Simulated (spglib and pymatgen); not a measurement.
Space group P-62m (No. 189); a = 6.7777 Å, b = 6.7777 Å, c = 3.8361 Å, α = 90.00°, β = 90.00°, γ = 120.00°

```
atom  site  symmetry       x       y       z
----  ----  --------  ------  ------  ------
Lu      3g       m2m  0.5844  0.5844  0.5000
Al      3f       m2m  0.2372  0.2372  0.0000
Ni      2c      -6..  0.3333  0.6667  0.0000
Ni      1b      -62m  0.0000  0.0000  0.5000
```

### Question
Expand the sites to the full conventional cell.

### Answer
9 atoms, in fractional coordinates:

```csv
atom,x,y,z
Lu,0.0000,0.4156,0.5000
Lu,0.4156,0.0000,0.5000
Lu,0.5844,0.5844,0.5000
Al,0.0000,0.7628,0.0000
Al,0.2372,0.2372,0.0000
Al,0.7628,0.0000,0.0000
Ni,0.3333,0.6667,0.0000
Ni,0.6667,0.3333,0.0000
Ni,0.0000,0.0000,0.5000
```

Structure: Materials Project mp-1079819, relaxed with DFT. Worked out with spglib and pymatgen to 0.01 Å.
